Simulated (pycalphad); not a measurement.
**Phase fractions of Mg-4.15Al-0.62Li (at.%)**

CALPHAD calculation (pycalphad, COST 507 light-alloy database (1999)), 1 atm. The data set is of 1999 and partly superseded. Phase fractions are per mole of atoms. Kinetics are ignored, which matters at the lower temperatures.

```tsv
T (°C)	liquid	hcp	ALMG_GAMMA	ALLI
637	1.000	-	-	-
597	0.247	0.753	-	-
557	-	1.000	-	-
237	-	0.995	0.005	-
197	-	0.966	0.032	0.002
157	-	0.944	0.048	0.008
117	-	0.929	0.061	0.011
77	-	0.918	0.070	0.012
```

Database names, with the compositions (at.%) that they take in these runs: ALMG_GAMMA: Mg 59 Al 41; ALLI: Al 51 Li 49.
